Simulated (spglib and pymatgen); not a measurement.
Space group P2/c (No. 13); a = 6.455 Å, b = 7.556 Å, c = 6.228 Å, α = γ = 90.00°, β = 108.24°

```tsv
atom	site	symmetry	x	y	z
Hf	2f	2	0.5000	0.3408	0.2500
Cl	4g	1	0.2792	0.6048	0.0044
Cl	4g	1	0.2522	0.1448	0.0263
```

Problem. List the strongest reflections for Mo Kα radiation (λ = 0.71073 Å).

Solution. Simulated powder pattern, Mo Kα, λ = 0.71073 Å (kinematic, ideal powder, no thermal factors, no anomalous dispersion; the 30 strongest lines at most, above 1 %, up to 2θ = 45°):

| 2θ (°) | I/Imax (%) | hkl |
|---|---|---|
| 5.39 | 51 | (010) |
| 6.65 | 100 | (100) |
| 8.56 | 35 | (110) |
| 8.75 | 73 | (011) |
| 9.60 | 63 | (-1 1 1) |
| 12.24 | 25 | (111) |
| 12.82 | 26 | (021) |
| 13.31 | 21 | (-1 0 2)+(200) |
| 14.02 | 16 | (-2 1 1) |
| 14.37 | 12 | (210)+(-1 1 2) |
| 15.42 | 68 | (121) |
| 15.91 | 35 | (-2 0 2) |
| 16.88 | 14 | (-2 2 1) |
| 17.55 | 18 | (130) |
| 17.68 | 13 | (211) |
| 20.03 | 16 | (221) |
| 20.45 | 7.8 | (-1 1 3) |
| 21.04 | 24 | (230)+(-1 3 2) |
| 21.36 | 14 | (032) |
| 21.58 | 11 | (-2 1 3) |
| 21.69 | 8.5 | (040) |
| 21.92 | 24 | (-3 2 1) |
| 22.06 | 14 | (202) |
| 22.53 | 23 | (-1 2 3) |
| 23.46 | 10 | (023)+(231) |
| 23.67 | 9.1 | (132) |
| 26.23 | 7.9 | (-3 3 2) |
| 26.81 | 7.7 | (400)+(-2 0 4) |
| 27.01 | 8.4 | (-2 4 2) |
| 27.81 | 11 | (004)+(302) |

The structure is the DFT-relaxed one (GGA, GGA+U or r2SCAN) of Materials Project entry mp-29422. By spglib and pymatgen, symprec 0.01 Å.
